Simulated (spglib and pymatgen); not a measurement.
Simulated powder pattern, Fe Kα, λ = 1.93735 Å (kinematic, ideal powder, no thermal factors, no anomalous dispersion; the 14 strongest lines at most, above 1 %, up to 2θ = 90°):

| 2θ (°) | I/Imax (%) |
|---|---|
| 14.07 | 27 |
| 29.61 | 35 |
| 32.70 | 72 |
| 33.16 | 27 |
| 33.82 | 100 |
| 34.25 | 54 |
| 34.63 | 21 |
| 35.90 | 25 |
| 36.38 | 50 |
| 37.02 | 26 |
| 37.99 | 35 |
| 41.06 | 34 |
| 45.54 | 41 |
| 46.40 | 28 |

Question: Pick the candidate that matches the pattern.
(A) Rb2CeI5, Pnma (No. 62), a = 14.7831 Å, b = 10.1108 Å, c = 9.3425 Å, α = β = γ = 90.00°
(B) Rb2NdI5, Pnma (No. 62), a = 14.8034 Å, b = 10.0109 Å, c = 9.3556 Å, α = β = γ = 90.00°
(C) K2NdI5, Pnma (No. 62), a = 14.4281 Å, b = 9.8450 Å, c = 9.1835 Å, α = β = γ = 90.00°
(D) Rb2NdCl5, Pnma (No. 62), a = 13.1924 Å, b = 8.9252 Å, c = 8.2153 Å, α = β = γ = 90.00°

Answer: B, Rb2NdI5, Pnma (No. 62), a = 14.8034 Å, b = 10.0109 Å, c = 9.3556 Å, α = β = γ = 90.00°

Other candidates: Rb2NdCl5, DFT-relaxed, Materials Project mp-1209524; Rb2CeI5, DFT-relaxed, Materials Project mp-1210060; K2NdI5, DFT-relaxed, Materials Project mp-1211886.

The structure is the DFT-relaxed one (GGA, GGA+U or r2SCAN) of Materials Project entry mp-1209575. (spglib and pymatgen; tolerance 0.01 Å.)
